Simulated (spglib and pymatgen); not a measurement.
Simulated powder pattern, Cu Kα1, λ = 1.54056 Å (kinematic, ideal powder, no thermal factors, no anomalous dispersion; the 14 strongest lines at most, above 1 %, up to 2θ = 90°):

```json
[
 {"2θ (°)": "23.95", "I/Imax (%)": "100"},
 {"2θ (°)": "33.67", "I/Imax (%)": "17"},
 {"2θ (°)": "34.57", "I/Imax (%)": "9.8"},
 {"2θ (°)": "40.34", "I/Imax (%)": "11"},
 {"2θ (°)": "49.03", "I/Imax (%)": "21"},
 {"2θ (°)": "54.66", "I/Imax (%)": "23"},
 {"2θ (°)": "55.89", "I/Imax (%)": "14"},
 {"2θ (°)": "59.63", "I/Imax (%)": "3.1"},
 {"2θ (°)": "61.37", "I/Imax (%)": "7.3"},
 {"2θ (°)": "61.94", "I/Imax (%)": "6.8"},
 {"2θ (°)": "70.79", "I/Imax (%)": "5.9"},
 {"2θ (°)": "74.89", "I/Imax (%)": "3.1"},
 {"2θ (°)": "78.01", "I/Imax (%)": "7.0"},
 {"2θ (°)": "81.23", "I/Imax (%)": "3.1"}
]
```

Question: Pick the candidate that matches the pattern.
(A) ZnFe3C, Pm-3m (No. 221), a = b = c = 3.7729 Å, α = β = γ = 90.00°
(B) Rb2ZnF4, I4/mmm (No. 139), a = b = 4.1228 Å, c = 13.6825 Å, α = β = γ = 90.00°
(C) ZnFeF6, R-3, hexagonal axes (No. 148), a = b = 5.1852 Å, c = 13.2052 Å, α = β = 90.00°, γ = 120.00°
(D) ZnCrF6, R-3, hexagonal axes (No. 148), a = b = 4.9275 Å, c = 13.3774 Å, α = β = 90.00°, γ = 120.00°

Answer: C, ZnFeF6, R-3, hexagonal axes (No. 148), a = b = 5.1852 Å, c = 13.2052 Å, α = β = 90.00°, γ = 120.00°

Other candidates: ZnFe3C, DFT-relaxed, Materials Project mp-10266; Rb2ZnF4, DFT-relaxed, Materials Project mp-1025286; ZnCrF6, DFT-relaxed, Materials Project mp-35311.

Coordinates from mp-1396958 of the Materials Project (computed, not measured). Analysis: spglib and pymatgen, 0.01 Å.
